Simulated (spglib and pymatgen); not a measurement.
# V$_{3}$Zn$_{2}$N in P4₁32

Space group P4₁32 (No. 213); a = b = c = 6.578 Å, α = β = γ = 90.00°

```json
[
 {"atom": "V", "site": "12d", "symmetry": "..2", "x": "0.1250", "y": "0.2129", "z": "0.4629"},
 {"atom": "Zn", "site": "8c", "symmetry": ".3.", "x": "0.0726", "y": "0.0726", "z": "0.0726"},
 {"atom": "N", "site": "4a", "symmetry": ".32", "x": "0.3750", "y": "0.3750", "z": "0.3750"}
]
```

### Question
How many optical modes are there at Γ, of which symmetry, and which show in IR and Raman spectra?

### Answer
Point group 432, 24 atoms in the primitive cell, 72 modes. Γ = 2A1 + 4A2 + 6E + 10T1 + 8T2. Acoustic: T1. IR active: 9T1. Raman active: 2A1 + 6E + 8T2. Silent: 4A2. (Labels as in phonopy's character tables, standard setting.)

The structure is the DFT-relaxed one (GGA, GGA+U or r2SCAN) of Materials Project entry mp-1191068. Worked out with spglib and pymatgen to 0.01 Å.
